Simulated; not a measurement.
Output of an unnamed-code run (abridged):

```
WARN basis.ecutwfc = 420 eV, the default
WARN dft: RAYON_NUM_THREADS=1 ignored (pool sized by the plan → 1); use --threads N
Pseudopotentials: kind: paw
Pseudopotential: Li, paw, valence charge 3
Pseudopotential: Y, paw, valence charge 11
Pseudopotential: Se, paw, valence charge 16
Crystal: 8 atoms, lattice volume = 187.816 Å³
Basis set: ecut = 420 eV, 3659 PW (Γ)
Bands: 56, of which v1, the nominal top of the filled ones, is band 46 counted from 1 (45 counted from 0)
Symmetry: 16 space group operations
Space group: I41/amd (ITA 141), of the structure as read, at distance tolerance 5.7e-5 Å
k-points: 13 of 64
PAW frozen core: Y, regenerated for the run's functional, and the local potential with it
PAW frozen core: Se, regenerated for the run's functional, and the local potential with it
Initial density: superposition of atomic densities (neutral atoms: chi_scale 0, normalization atom), corrected by the library's trained network
Initial wavefunctions: pseudopotential atomic-orbital guess
Eigensolver: davidson
Functional: x = slater, c = lda
SCF iter   1: F=—  HF=-29441.137308 eV  |F-HF|=—  |Δ(HF+E_count)|=         —  Δρ=4.87e-3  dr2=1.70e-2  ethr=1.77e-3  ⟨swp⟩=6.5  Hψ=2715  notcnv=0  defer=2
all-band conjugate gradients solve this SCF's bands
preconditioner: auto → Resta (q_TF=auto, 2.422 Å⁻¹)
SCF iter   2: F=—  HF=-29441.127164 eV  |F-HF|=—  |Δ(HF+E_count)|=   1.01e-2  Δρ=2.62e-3  dr2=5.22e-3  ethr=1.85e-5  ⟨swp⟩=2.1  Hψ=1259  notcnv=0  defer=49
SCF iter   3: F=—  HF=-29441.125181 eV  |F-HF|=—  |Δ(HF+E_count)|=   1.98e-3  Δρ=4.10e-4  dr2=2.43e-4  ethr=5.67e-6  ⟨swp⟩=2.1  Hψ=984  notcnv=0  defer=49
SCF iter   4: F=—  HF=-29441.125169 eV  |F-HF|=—  |Δ(HF+E_count)|=   1.28e-5  Δρ=5.83e-5  dr2=4.35e-6  ethr=2.64e-7  ⟨swp⟩=2.0  Hψ=1130  notcnv=0  defer=49
SCF iter   5: F=—  HF=-29441.125149 eV  |F-HF|=—  |Δ(HF+E_count)|=   1.92e-5  Δρ=2.19e-5  dr2=9.28e-7  ethr=4.73e-9  ⟨swp⟩=2.0  Hψ=1273  notcnv=0  defer=49
SCF iter   6: F=—  HF=-29441.125148 eV  |F-HF|=—  |Δ(HF+E_count)|=   1.08e-6  Δρ=9.32e-6  dr2=1.33e-7  ethr=1.01e-9  ⟨swp⟩=2.0  Hψ=1273  notcnv=0  defer=49
SCF iter   7: F=-29441.125148 eV  HF=-29441.125148 eV  |F-HF|=1.17e-8  |Δ(HF+E_count)|=   1.94e-8  Δρ=3.31e-6  dr2=2.30e-8  ethr=1.09e-10  ⟨swp⟩=8.2  Hψ=2448  notcnv=0
SCF 1 converged in 7 iterations: F = -29441.125148 eV  dr2 = 2.30e-8
SCF converged after 7 iterations
Free energy (F): -29441.125148 eV
Harris-Foulkes:  -29441.125148 eV  (|F-HF|=1.17e-8)
Internal energy: -29441.125148 eV  (E = F + TS)
E sigma→0 (E₀):  -29441.125148 eV
Fermi energy:    7.489734 eV
--- Per-component energies (eV) ---
  E_band       = -1978.999507
  E_kinetic    = 1132.466129
  E_local      = -11836.603565  (includes V_loc(G=0)·N_el)
  E_nonlocal   = -2319.517963
  E_hartree    = 5572.932130
  E_xc         = -782.663597
  E_vxc        = -823.487924  (∫ρ·V_xc dr)
  E_paw        = -12791.158756  (= ΣΔE_a)
  E_vpaw       = 722.281253  (= ΣTr[D̂ρ^β])
  E_aug_tail   = -0.002253  (compensation charges beyond the density's cutoff)
  E_ewald      = -8426.105895
  E_core_change = 9.528621  (= ΣΔE_core)
  E_smearing   = -0.000000  (= −TS)
  E_closure    = -0.000000  (closes the sum)
  Σ components = -29441.125148   (vs F -29441.125148, Δ=0.00e0)
--- Forces (eV/Å), atoms counted from 1 ---
  atom   1  Li    -0.00000000     0.00000000    -0.00000000
  atom   2  Li     0.00000000     0.00000000     0.00000000
  atom   3  Y     -0.00000000    -0.00000000     0.00000000
  atom   4  Y      0.00000000     0.00000000    -0.00000000
  atom   5  Se     0.00000000     0.00000000     0.17284536
  atom   6  Se     0.00000000     0.00000000     0.17284536
  atom   7  Se    -0.00000000     0.00000000    -0.17284536
  atom   8  Se    -0.00000000     0.00000000    -0.17284536
  max |Σ_I F_I| component: 5.55e-17 eV/Å
--- Stress (GPa, compression-positive) ---
       -4.171702       0.000000      -0.000000
        0.000000      -4.171702       0.000000
       -0.000000       0.000000      -3.906814
  P = ⅓ Tr σ = -4.0834 GPa (-40.834 kbar)
  The stress holds the Pulay correction. Without it, at fixed plane waves, as pw.x and ABINIT print it: P = -4.0989 GPa
--- Band table (eV; the first three rows and the last of 13) ---
  k-point 0: bands = ["-39.5722", "-39.5714", "-39.5712", "-39.5711", "-39.5619", "-39.5619", "-39.5617", "-39.5617", "-39.5563", "-39.5562", "-39.5558", "-39.5558", "-39.5538", "-39.5537", "-39.5535", "-39.5535", "-39.5504", "-39.5504", "-39.5503", [...]
  k-point 1: bands = ["-39.5718", "-39.5713", "-39.5712", "-39.5712", "-39.5619", "-39.5618", "-39.5617", "-39.5617", "-39.5562", "-39.5561", "-39.5559", "-39.5559", "-39.5537", "-39.5536", "-39.5536", "-39.5535", "-39.5504", "-39.5504", "-39.5503", [...]
  k-point 2: bands = ["-39.5713", "-39.5713", "-39.5713", "-39.5713", "-39.5618", "-39.5618", "-39.5617", "-39.5617", "-39.5561", "-39.5561", "-39.5561", "-39.5561", "-39.5536", "-39.5536", "-39.5536", "-39.5536", "-39.5504", "-39.5504", "-39.5503", [...]
  k-point 12: bands = ["-39.5719", "-39.5719", "-39.5711", "-39.5711", "-39.5619", "-39.5619", "-39.5616", "-39.5616", "-39.5562", "-39.5562", "-39.5559", "-39.5559", "-39.5538", "-39.5538", "-39.5535", "-39.5535", "-39.5504", "-39.5504", [...]
```

The structure:

```
CELL_PARAMETERS angstrom
     -2.84849     2.84849     5.78688
      2.84849    -2.84849     5.78688
      2.84849     2.84849    -5.78688
ATOMIC_POSITIONS crystal
  Li 0.25000 0.75000 0.50000
  Li 0.50000 0.50000 0.00000
  Y  0.00000 0.00000 0.00000
  Y  0.75000 0.25000 0.50000
  Se 0.75339 0.75339 0.00000
  Se 0.50339 0.00339 0.50000
  Se 0.99661 0.49661 0.50000
  Se 0.24661 0.24661 0.00000
```

Q: Reconstruct the input of this run.

A: Other spellings and defaults could give the same log, and not every line can be read from it. The input that was run (DFT, LDA (PW92), plane waves, default PAW files made with PBE):

Input for the unnamed code:
```yaml
crystal:
  lattice:
    - [-2.84849000, 2.84849000, 5.78687800]
    - [2.84849000, -2.84849000, 5.78687800]
    - [2.84849000, 2.84849000, -5.78687800]
  atoms:
    - { symbol: Li, position: [0.25000000, 0.75000000, 0.50000000] }
    - { symbol: Li, position: [0.50000000, 0.50000000, 0.00000000] }
    - { symbol: Y, position: [0.00000000, 0.00000000, 0.00000000] }
    - { symbol: Y, position: [0.75000000, 0.25000000, 0.50000000] }
    - { symbol: Se, position: [0.75339000, 0.75339000, 0.00000000] }
    - { symbol: Se, position: [0.50339000, 0.00339000, 0.50000000] }
    - { symbol: Se, position: [0.99661000, 0.49661000, 0.50000000] }
    - { symbol: Se, position: [0.24661000, 0.24661000, 0.00000000] }
kpoints:
  mp_grid: { grid: [4, 4, 4] }
hamiltonian:
  xc: lda
  pseudopotentials: { kind: paw }
scf:
  occupations: { method: gaussian, width: 0.02 eV }
output:
  forces: true
  eigenvalues: true
  stress: true
```

The starting cell comes from a database of computed structures (which also holds hypothetical and non-ambient phases and stackings), without a prior relaxation at this level. Its lattice was rescaled by a random factor within 2.5 % of one. With a pressure of about -4 GPa the cell is away from its equilibrium volume at this level. The unnamed code's pressure includes its estimate of the finite-basis (Pulay) stress.

The unnamed code is a program for electronic structure.
